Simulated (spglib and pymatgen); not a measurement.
```cif
data_C8Al4Li4N16
_chemical_formula_sum 'Li4 Al4 C8 N16'
_space_group_name_H-M_alt 'Pbcn'
_space_group_IT_number 60
_space_group_name_Hall '-P 2n 2ab'
_cell_length_a 9.21400
_cell_length_b 6.54174
_cell_length_c 5.47871
_cell_angle_alpha 90.000
_cell_angle_beta 90.000
_cell_angle_gamma 90.000
loop_
_atom_site_label
_atom_site_type_symbol
_atom_site_symmetry_multiplicity
_atom_site_Wyckoff_symbol
_atom_site_fract_x
_atom_site_fract_y
_atom_site_fract_z
_atom_site_occupancy
Li1 Li 4 c 0.00000 0.62068 0.25000 1
Al1 Al 4 c 0.00000 0.12062 0.25000 1
C1 C 8 d 0.25394 0.36884 0.08797 1
N1 N 8 d 0.12419 0.34218 0.11016 1
N2 N 8 d 0.11339 0.09950 0.56389 1
```

Compute the powder pattern for Cu Kα radiation (λ = 1.54184 Å).

Simulated powder pattern, Cu Kα, λ = 1.54184 Å (kinematic, ideal powder, no thermal factors, no anomalous dispersion; the 30 strongest lines at most, above 1 %, up to 2θ = 90°):

```
2θ (°)  d (Å)  I/Imax (%)          hkl
------  -----  ----------  -----------
16.62   5.334          73        (110)
19.27   4.607         7.5        (200)
23.27   3.822          51        (111)
32.20   2.780         4.3        (310)
33.35   2.686         100        (121)
34.15   2.626          53        (102)
36.23   2.479         2.8        (311)
37.51   2.398          54        (221)
38.22   2.355          22        (202)
43.67   2.073         4.3        (321)
46.54   1.951         8.0        (312)
49.12   1.855         4.5        (231)
51.30   1.781          25        (421)
51.39   1.778         3.9        (330)
51.86   1.763          12        (402)
54.24   1.691         4.2        (331)
56.25   1.635          15        (040)
57.83   1.595          31        (023)
60.67   1.526         2.6        (313)
62.37   1.489         4.1        (512)
67.47   1.388         5.2        (142)
67.69   1.384         4.3        (133)
69.80   1.347         9.2        (621)
70.05   1.343         6.6        (242)
70.27   1.340         5.1  (602)+(233)
71.92   1.313         3.7        (204)
73.05   1.295         2.7        (150)
80.03   1.199         4.6        (442)
80.60   1.192         4.7        (721)
84.03   1.152         4.8        (800)
```

Structure: Materials Project mp-1204402, relaxed with DFT. By spglib and pymatgen, symprec 0.01 Å.
